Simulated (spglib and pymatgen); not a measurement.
Space group I4/m (No. 87); a = 9.0385 Å, b = 9.0385 Å, c = 13.4733 Å, α = 90.00°, β = 90.00°, γ = 90.00°

| atom | site | symmetry | x | y | z |
|---|---|---|---|---|---|
| La | 2a | 4/m.. | 0.0000 | 0.0000 | 0.0000 |
| Tl | 16i | 1 | 0.1515 | 0.3559 | 0.1587 |
| Tl | 2b | 4/m.. | 0.0000 | 0.0000 | 0.5000 |
| Te | 8h | m.. | 0.3281 | 0.1532 | 0.0000 |
| Te | 4e | 4.. | 0.0000 | 0.0000 | 0.2394 |

Problem. Compute the powder pattern for Fe Kα radiation (λ = 1.93735 Å).

Solution. Simulated powder pattern, Fe Kα, λ = 1.93735 Å (kinematic, ideal powder, no thermal factors, no anomalous dispersion; the 30 strongest lines at most, above 1 %, up to 2θ = 90°):

```json
[
 {"2θ (°)": "24.12", "I/Imax (%)": "2.0", "hkl": "(112)"},
 {"2θ (°)": "28.98", "I/Imax (%)": "6.7", "hkl": "(211)+(121)"},
 {"2θ (°)": "35.29", "I/Imax (%)": "7.3", "hkl": "(220)"},
 {"2θ (°)": "37.62", "I/Imax (%)": "100", "hkl": "(123)+(213)"},
 {"2θ (°)": "37.94", "I/Imax (%)": "13", "hkl": "(114)"},
 {"2θ (°)": "39.62", "I/Imax (%)": "51", "hkl": "(310)+(130)"},
 {"2θ (°)": "42.04", "I/Imax (%)": "6.1", "hkl": "(204)"},
 {"2θ (°)": "49.40", "I/Imax (%)": "3.1", "hkl": "(224)"},
 {"2θ (°)": "50.77", "I/Imax (%)": "4.8", "hkl": "(400)"},
 {"2θ (°)": "51.11", "I/Imax (%)": "9.7", "hkl": "(006)"},
 {"2θ (°)": "52.53", "I/Imax (%)": "4.9", "hkl": "(323)+(233)"},
 {"2θ (°)": "54.09", "I/Imax (%)": "6.1", "hkl": "(330)"},
 {"2θ (°)": "54.42", "I/Imax (%)": "2.3", "hkl": "(116)"},
 {"2θ (°)": "57.28", "I/Imax (%)": "7.6", "hkl": "(240)+(420)"},
 {"2θ (°)": "58.91", "I/Imax (%)": "12", "hkl": "(413)+(143)"},
 {"2θ (°)": "62.16", "I/Imax (%)": "6.9", "hkl": "(404)"},
 {"2θ (°)": "65.10", "I/Imax (%)": "4.6", "hkl": "(334)"},
 {"2θ (°)": "66.54", "I/Imax (%)": "12", "hkl": "(316)+(136)"},
 {"2θ (°)": "67.75", "I/Imax (%)": "2.9", "hkl": "(217)+(127)"},
 {"2θ (°)": "70.57", "I/Imax (%)": "2.2", "hkl": "(433)+(503)"},
 {"2θ (°)": "74.64", "I/Imax (%)": "5.1", "hkl": "(440)"},
 {"2θ (°)": "74.91", "I/Imax (%)": "6.3", "hkl": "(406)"},
 {"2θ (°)": "76.07", "I/Imax (%)": "20", "hkl": "(253)+(523)"},
 {"2θ (°)": "77.62", "I/Imax (%)": "7.8", "hkl": "(336)"},
 {"2θ (°)": "80.04", "I/Imax (%)": "6.3", "hkl": "(600)"},
 {"2θ (°)": "80.31", "I/Imax (%)": "2.1", "hkl": "(246)+(426)"},
 {"2θ (°)": "83.76", "I/Imax (%)": "2.1", "hkl": "(318)+(138)"},
 {"2θ (°)": "86.73", "I/Imax (%)": "3.5", "hkl": "(163)+(613)"},
 {"2θ (°)": "86.93", "I/Imax (%)": "2.8", "hkl": "(354)+(534)"},
 {"2θ (°)": "87.26", "I/Imax (%)": "9.4", "hkl": "(129)+(219)"}
]
```

Coordinates from mp-1223306 of the Materials Project (computed, not measured). (spglib and pymatgen; tolerance 0.01 Å.)
